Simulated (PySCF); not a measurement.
Ligand exchange on a metal centre used in film growth or etching (Zr OH-H). Gas-phase values, no solvent. One relaxed conformer stands for each flexible species; it need not be the lowest.

Computed with PBE-D3(BJ)/def2-TZVP // PBE-D3(BJ)/def2-SVP run with PySCF. 

```tsv
species	charge on the central atom (Mulliken) (e)	mean distance from the central atom to its bonded neighbours (Å)
0 of 4 OH replaced by H ([Zr(OH)4])	1.62	1.939
1 of 4 OH replaced by H	1.32	1.916
2 of 4 OH replaced by H ([Zr(OH)2(H)2])	1.07	1.896
3 of 4 OH replaced by H ([Zr(OH)(H)3])	(withheld)	1.874
4 of 4 OH replaced by H ([Zr(H)4])	(withheld)	1.854
```

**Question.** Fill in the missing entries.

**Answer.** 
- 3 of 4 OH replaced by H ([Zr(OH)(H)3]), charge on the central atom (Mulliken) (e): 0.85
- 4 of 4 OH replaced by H ([Zr(H)4]), charge on the central atom (Mulliken) (e): 0.67
